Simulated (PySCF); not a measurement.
Gas-phase reaction: BH2F + 2 HF ⇌ BF3 + 4 H

Method: PySCF energies (xtb for GFN2) plus ideal-gas RRHO corrections (1 bar). † marks an energy on the PBE0/def2-TZVP geometry and frequencies; other levels use their own. MP2 freezes the core. 6-31G* has spherical d functions here. Open shells (unrestricted): H (multiplicity 2); the rest are closed-shell singlets. GFN2 has no spin-polarisation term. BH2F: computed as isolated molecules; such fragments, hydroxides, amides, oligomers or adducts are transient or little studied in the gas. MP2 isn't extrapolated to the basis-set limit; its ΔH°(298 K) is 454.2 kJ in def2-SVP and 537.0 kJ in def2-TZVPP. The harmonic model lacks anharmonicity and excited electronic states, which grow with temperature; levels with a mode under 35 cm⁻¹ are left out.

| level | ΔE electronic, kJ | ΔH°(298 K), kJ | ΔS°(298 K), J/K | ΔG°(1400 K), kJ |
|---|---|---|---|---|
| GFN2-xTB | 846 | 783 | 146 | 538 |
| HF/6-31G* | 362 | 291 | 143 | 50 |
| MP2/def2-SVP† | 521 | 454 | 144 | 212 |
| PBE/def2-TZVP† | 605 | 538 | 144 | 296 |
| PBE0/def2-TZVP | 605 | 538 | 144 | 296 |
ΔH° is lowest at HF/6-31G* and highest at GFN2-xTB. No reference value is set beside these.
